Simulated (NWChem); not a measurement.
[CH3][Ti]([CH3])=[S] (C2H6STi), optimised at PBE0/def2-SVP with NWChem:

```
Quantity                     Value
---------------------------  -----
highest occupied level (eV)  -6.86
orbital gap (eV)              4.45
dipole (D)                    4.48
```

For one or both, no frequency run checked for a minimum.

Task: One S atom is replaced by O, giving [O]=[Ti]([CH3])[CH3] (C$_{2}$H$_{6}$OTi), optimised at the same level. How do these values move?

Result: 
| quantity | new value | change |
|---|---|---|
| highest occupied level (eV) | -7.30 | -0.44 |
| orbital gap (eV) | 5.11 | +0.66 |
| dipole (D) | 3.88 | -0.60 |
